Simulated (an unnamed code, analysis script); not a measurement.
Records of electronic-structure calculations.

## CuF2: which texture of moments is lowest

The structure is monoclinic, space group P2_1/c (No. 14). Conventional cell: a = 3.320 Å, b = 4.540 Å, c = 5.343 Å, α = 90.00°, β = 121.44°, γ = 90.00°. Nearest to Cu lie 6 F at 1.91 to 2.31 Å. Nearest to F lie 3 Cu at 1.91 to 2.31 Å. Farther neighbours and most contacts between anions are not listed.

| Quantity | Value |
| --- | --- |
| method | PBEsol with U = 6 eV on Cu d (ortho-atomic projectors), PAW set soft_1 (files made for PBE); spinors, patterns of moment directions started one by one (and 2 further levels or steps) |
| program | unnamed code and analysis script 1 |
| settings of one run | cutoff 420 eV, 5×5×5 k-mesh, Fermi-Dirac occupations, smearing width 0.05 eV, patterns started 6 |
| cost | 7 runs, 1.7 h in all on 2 threads of Arm Neoverse V2, shared host (the runs of this entry) |
| notes | Without spin–orbit coupling only the angles between moments count. Only the listed patterns were tried. |
| lowest state found | antiferromagnetic |
| mean cosine between nearest magnetic neighbours there | 1.0 |
| net moment of the lowest state | 4.0e-4 μB a cell |
| mean moment in the lowest state | 0.763 μB |

The lowest state found is antiferromagnetic, reached from the start «random 1», 25.1 meV a magnetic atom under the next one (ferromagnetic). 5 of the 6 converged starts end within 0.1 meV of the lowest.

[Hosts, paths, dates, database ids (printed as entryN), source tags and the programs' standing remarks are cut or masked in the printed files.]
